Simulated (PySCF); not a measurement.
Gas-phase reaction: SnO + H2 + 2 F2 = SnHF3 + HOF

Energies from PySCF, thermal terms from the rigid-rotor harmonic-oscillator model, ideal gas at 1 bar. † marks an energy on the PBE0/def2-TZVP geometry and frequencies; other levels use their own. CCSD(T) freezes the core. All species are closed-shell singlets. Sn: scalar-relativistic def2 core potential, no spin-orbit coupling. SnHF3: computed as isolated molecules; such fragments, hydroxides, amides, oligomers or adducts are transient or little studied in the gas. CCSD(T) isn't extrapolated to the basis-set limit. Warning, large T1 diagnostic: SnO (CCSD(T)/def2-SVP†, CCSD(T)/def2-TZVPP†).

| level | ΔH°(298 K), kJ |
|---|---|
| CCSD(T)/def2-SVP† | -862 |
| CCSD(T)/def2-TZVPP† | -886 |
| HF/def2-TZVP† | -1032 |
| PBE0/def2-TZVP | (withheld) |
| r2SCAN/def2-TZVP† | (withheld) |
| ωB97X-V/def2-TZVP† | (withheld) |

What belongs in the gaps?


- PBE0/def2-TZVP, ΔH°(298 K), kJ: -910
- r2SCAN/def2-TZVP†, ΔH°(298 K), kJ: -904
- ωB97X-V/def2-TZVP†, ΔH°(298 K), kJ: -932
